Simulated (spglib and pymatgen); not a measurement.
## WO3 in Pmma

Space group Pmma (No. 51); a = 7.720 Å, b = 3.860 Å, c = 3.867 Å, α = β = γ = 90.00°

| atom | site | symmetry | x | y | z |
|---|---|---|---|---|---|
| W | 2e | mm2 | 0.7500 | 0.0000 | 0.0108 |
| O | 2f | mm2 | 0.2500 | 0.5000 | 0.0103 |
| O | 2e | mm2 | 0.2500 | 0.0000 | 0.5034 |
| O | 2a | .2/m. | 0.0000 | 0.0000 | 0.0000 |

Problem. Decompose the zone-centre vibrations into irreducible representations and say which are IR or Raman active.

Solution. Point group mmm, 8 atoms in the primitive cell, 24 modes. Γ = 3Ag + 3B2g + 3B3g + Au + 5B1u + 4B2u + 5B3u. Acoustic: B1u + B2u + B3u. IR active: 4B1u + 3B2u + 4B3u. Raman active: 3Ag + 3B2g + 3B3g. Silent: Au. (Labels as in phonopy's character tables, standard setting.)

The structure is the DFT-relaxed one (GGA, GGA+U or r2SCAN) of Materials Project entry mp-715923. Analysis: spglib and pymatgen, 0.01 Å.
